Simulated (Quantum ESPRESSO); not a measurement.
# Quadrupole interaction in Cs2NaInF6

```xyz
10
Lattice="0.0000 4.4367 4.4367 4.4367 0.0000 4.4367 4.4367 4.4367 0.0000" Properties=species:S:1:pos:R:3 pbc="T T T"
Cs     6.6550     6.6550     6.6550
Cs     2.2183     2.2183     2.2183
Na     4.4367     4.4367     4.4367
In     0.0000     0.0000     0.0000
F      2.0985     4.4367     4.4367
F      6.7748     4.4367     4.4367
F      4.4367     2.0985     4.4367
F      4.4367     6.7748     4.4367
F      4.4367     4.4367     2.0985
F      4.4367     4.4367     6.7748
```
The geometry is a computed Materials Project entry, not a measured one. It is Cs2NaInF6 in Fm-3m; whether this form has been observed was not checked. Stability against distortions was not tested.

Computed: field gradients by the PAW reconstruction of the field gradient on a scalar-relativistic PBE ground state (a modified build of Quantum ESPRESSO, JTH datasets), 30 Ha, k-mesh 5×5×5 through Γ.

| site | site symmetry | Vzz (a.u.) | η_Q | ∣C_Q∣ (MHz) |
|---|---|---|---|---|
| Cs (atoms 1, 2) | -43m | 0 | – | 0 (¹³³Cs) |
| Na (atom 3) | m-3m | 0 | – | 0 (²³Na) |
| In (atom 4) | m-3m | 0 | – | 0 (¹¹⁵In) |
| F (atoms 5, 6, 7, 8, 9, 10) | 4mm | 0.857 | 0.00 | – |

Quadrupole moments taken as inputs (sizes, barn, from the tables of PySCF and pymatgen): ¹³³Cs 0.00343, ²³Na 0.104, ¹¹⁵In 0.77.

Principal values are ordered |Vxx| ≤ |Vyy| ≤ |Vzz|, η = (Vxx − Vyy)/Vzz, and C_Q = eQVzz/h is given by its size. Cores are frozen. Against all-electron runs on small test molecules, this scheme's |Vzz| missed by −6 to +4 % (−29 % in KF) on F.
